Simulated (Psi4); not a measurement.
Psi4 input (wB97X-D/6-31G*):

```
memory 1500 MB

molecule {
0 2
C     1.59577276    0.60735249   -0.00303790
C     0.14939776    0.86597711    0.00265968
S    -0.77340361   -0.76710447   -0.00024781
H    -2.01153521   -0.23982881    0.00574246
H    -0.16070442    1.40486001    0.89644844
H    -0.16656328    1.41134253   -0.88512502
H     2.12416867    0.42528553    0.92200877
H     2.11806883    0.43203467   -0.93284027
symmetry c1
no_reorient
no_com
}

set {
  basis 6-31G*
  reference uks
  scf_type pk
  dft_radial_points 99
  dft_spherical_points 590
  e_convergence 1e-8
  d_convergence 1e-7
  maxiter 150
}

e = energy('wb97x-d')
print_out(f'\nFINAL {e:.10f} DIPOLE {variable("CURRENT DIPOLE")[0]:.6f} {variable("CURRENT DIPOLE")[1]:.6f} {variable("CURRENT DIPOLE")[2]:.6f}\n')
```

Q: What final total energy does it give?

A: -477.29266 Eh.
